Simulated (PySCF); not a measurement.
C$_{4}$H$_{11}$Ge, charge +1, singlet, at a GFN2-xTB geometry (a state made from the parent by changing its charge), with bond 11-3 at 2.0 times its length; M062X/STO-3G in PySCF.

The PySCF input:
```python
from pyscf import gto, scf, dft

mol = gto.M(
    atom='''
C    -1.02702939    1.11694909   -1.27117186
C    -0.85888440   -0.09061558   -0.36669779
C    -0.82800152   -1.39229470   -1.14064660
C    -1.81361696   -0.08740690    0.80745059
Ge    1.10105706    0.10855219    0.48245816
H    -2.00154188    1.05328208   -1.75530298
H    -0.99496567    2.05101403   -0.70911768
H    -0.26920108    1.14102867   -2.05610305
H    -0.71366321   -2.25287965   -0.48084348
H    -1.76878895   -1.50543402   -1.67844491
H     0.77622688   -1.40318638   -2.62577674
H    -1.66822110   -0.95779297    1.44870377
H    -1.71169510    0.82161195    1.40515435
H    -2.83621088   -0.11747452    0.43276903
H     1.47959219    0.68545858    1.88359340
H     2.44195085   -0.27453491   -0.21946383
''',
    basis='sto-3g',
    charge=1,
    verbose=4,
)

mf = dft.RKS(mol)
mf.xc = 'm062x'
mf.conv_tol_grad = 1e-3
mf.kernel()
```

Task: Predict the main parts of the log of this PySCF run.

Result: 
```
PySCF version 2.14.0

[INPUT] verbose = 4
[INPUT] num. atoms = 16
[INPUT] num. electrons = 66
[INPUT] charge = 1
[INPUT] spin (= nelec alpha-beta = 2S) = 0
[INPUT] symmetry False subgroup None
[INPUT] Mole.unit = angstrom
[INPUT] Symbol           X                Y                Z      unit          X                Y                Z       unit  Magmom
[...]
nuclear repulsion = 350.468086474521
number of shells = 31
number of NR pGTOs = 147
number of NR cGTOs = 49
basis = sto-3g
ecp = {}

******** <class 'pyscf.dft.rks.RKS'> ********
method = RKS
initial guess = minao
damping factor = 0
level_shift factor = 0
DIIS = <class 'pyscf.scf.diis.CDIIS'>
diis_start_cycle = 1
diis_space = 8
diis_damp = 0
SCF conv_tol = 1e-09
SCF conv_tol_grad = 0.001
SCF max_cycles = 50
direct_scf = True
direct_scf_tol = 1e-13
XC library pyscf.dft.libxc version 7.1.2
    S. Lehtola, C. Steigemann, M. J. T. Oliveira, and M. A. L. Marques,  SoftwareX 7, 1–5 (2018)
XC functionals = m062x
    Y. Zhao and D. G. Truhlar,  Theor. Chem. Acc. 120, 215 (2008)
    Y. Zhao and D. G. Truhlar,  Theor. Chem. Acc. 120, 215 (2008)
radial grids:
    Treutler-Ahlrichs [JCP 102, 346 (1995); DOI:10.1063/1.469408] (M4) radial grids

becke partition: Becke, JCP 88, 2547 (1988); DOI:10.1063/1.454033
pruning grids: <function nwchem_prune>
grids dens level: 3
symmetrized grids: False
atomic radii adjust function: <function treutler_atomic_radii_adjust>
small_rho_cutoff = 0
Initial guess from minao.
tot grids = 185000
init E= -2207.61520074261
[...]
cycle= 1 E= -2209.2818030935  delta_E= -1.67  |g|= 0.756  |ddm|= 4.63

WARN: HOMO -0.153049312700358 == LUMO -0.152333086163417

cycle= 2 E= -2205.34622261429  delta_E= 3.94  |g|= 2.39  |ddm|= 4.16
[...]
cycle= 3 E= -2209.66520461744  delta_E= -4.32  |g|= 0.199  |ddm|= 3.41
[...]
cycle= 4 E= -2209.67441270198  delta_E= -0.00921  |g|= 0.139  |ddm|= 0.566
[...]
cycle= 5 E= -2209.68236645703  delta_E= -0.00795  |g|= 0.101  |ddm|= 0.373
[...]
cycle= 6 E= -2209.68725289312  delta_E= -0.00489  |g|= 0.0263  |ddm|= 0.192
[...]
cycle= 7 E= -2209.68791848746  delta_E= -0.000666  |g|= 0.0149  |ddm|= 0.0866
[...]
cycle= 8 E= -2209.68820081376  delta_E= -0.000282  |g|= 0.00548  |ddm|= 0.0723
[...]
cycle= 9 E= -2209.68825358737  delta_E= -5.28e-05  |g|= 0.0016  |ddm|= 0.0367
[...]
cycle= 10 E= -2209.68825842539  delta_E= -4.84e-06  |g|= 0.000276  |ddm|= 0.0142
[...]
cycle= 11 E= -2209.68825852423  delta_E= -9.88e-08  |g|= 0.000114  |ddm|= 0.00128
[...]
cycle= 12 E= -2209.68825854385  delta_E= -1.96e-08  |g|= 3.97e-05  |ddm|= 0.000532
[...]
cycle= 13 E= -2209.68825854803  delta_E= -4.18e-09  |g|= 1.09e-05  |ddm|= 0.000345
[...]
cycle= 14 E= -2209.68825854827  delta_E= -2.44e-10  |g|= 4.99e-06  |ddm|= 6.4e-05
[...]
Extra cycle  E= -2209.68825854828  delta_E= -1e-11  |g|= 6.54e-06  |ddm|= 2.09e-05
converged SCF energy = -2209.68825854828
```
